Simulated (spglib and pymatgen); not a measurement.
**MnCd₄S₅: one structure**

A powder of MnCd$_{4}$S$_{5}$ is trigonal.

Simulated powder pattern, Cu Kα, λ = 1.54184 Å (kinematic, ideal powder, no thermal factors, no anomalous dispersion; the 18 strongest lines at most, above 1 %, up to 2θ = 90°):

```
2θ (°)  I/Imax (%)
------  ----------
5.22           7.8
26.22          100
26.31           32
30.39           28
43.46           38
43.58           37
51.46           15
51.52           29
51.62           14
53.95          5.6
63.23           12
69.58           11
69.71          5.5
79.76          6.0
79.85           12
80.10          5.4
85.75          6.3
85.83          6.3
```

Assign Miller indices and find the cell.

Centring R, a = 4.1648 Å, b = 4.1648 Å, c = 50.8098 Å, α = 90.00°, β = 90.00°, γ = 120.00°. Lines: 5.22° (0003), 26.22° (0 1 -1 5), 26.31° (0 0 0 15), 30.39° (1 0 -1 10), 43.46° (1 1 -2 0), 43.58° (0 1 -1 20), 51.46° (2 0 -2 5), 51.52° (1 1 -2 15), 51.62° (1 0 -1 25), 53.95° (0 2 -2 10), 63.23° (2 0 -2 20), 69.58° (1 2 -3 5), 69.71° (0 2 -2 25), 79.76° (3 0 -3 0), 79.85° (1 2 -3 20), 80.10° (1 0 -1 40), 85.75° (3 0 -3 15)+(0 3 -3 15), 85.83° (2 1 -3 25). The structure behind the pattern has space group R3m, hexagonal axes (No. 160); the lines alone need not fix it.

Coordinates from mp-1221678 of the Materials Project (computed, not measured). By spglib and pymatgen, symprec 0.01 Å.
